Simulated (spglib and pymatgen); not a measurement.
Space group Fm-3m (No. 225); a = b = c = 8.713 Å, α = β = γ = 90.00°

| atom | site | symmetry | x | y | z |
|---|---|---|---|---|---|
| Rb | 8c | -43m | 0.2500 | 0.2500 | 0.2500 |
| Li | 4b | m-3m | 0.5000 | 0.5000 | 0.5000 |
| Y | 4a | m-3m | 0.0000 | 0.0000 | 0.0000 |
| F | 24e | 4m.m | 0.0000 | 0.0000 | 0.2518 |

### Question
Expand the sites to the full conventional cell.

### Answer
40 atoms, in fractional coordinates:

```csv
atom,x,y,z
Rb,0.2500,0.2500,0.2500
Rb,0.2500,0.2500,0.7500
Rb,0.2500,0.7500,0.2500
Rb,0.2500,0.7500,0.7500
Rb,0.7500,0.2500,0.2500
Rb,0.7500,0.2500,0.7500
Rb,0.7500,0.7500,0.2500
Rb,0.7500,0.7500,0.7500
Li,0.0000,0.0000,0.5000
Li,0.0000,0.5000,0.0000
Li,0.5000,0.0000,0.0000
Li,0.5000,0.5000,0.5000
Y,0.0000,0.0000,0.0000
Y,0.0000,0.5000,0.5000
Y,0.5000,0.0000,0.5000
Y,0.5000,0.5000,0.0000
F,0.0000,0.0000,0.2518
F,0.0000,0.0000,0.7482
F,0.0000,0.2482,0.5000
F,0.0000,0.2518,0.0000
F,0.0000,0.5000,0.2482
F,0.0000,0.5000,0.7518
F,0.0000,0.7482,0.0000
F,0.0000,0.7518,0.5000
F,0.2482,0.0000,0.5000
F,0.2482,0.5000,0.0000
F,0.2518,0.0000,0.0000
F,0.2518,0.5000,0.5000
F,0.5000,0.0000,0.2482
F,0.5000,0.0000,0.7518
F,0.5000,0.2482,0.0000
F,0.5000,0.2518,0.5000
F,0.5000,0.5000,0.2518
F,0.5000,0.5000,0.7482
F,0.5000,0.7482,0.5000
F,0.5000,0.7518,0.0000
F,0.7482,0.0000,0.0000
F,0.7482,0.5000,0.5000
F,0.7518,0.0000,0.5000
F,0.7518,0.5000,0.0000
```

The structure is the DFT-relaxed one (GGA, GGA+U or r2SCAN) of Materials Project entry mp-1110649. (spglib and pymatgen; tolerance 0.01 Å.)
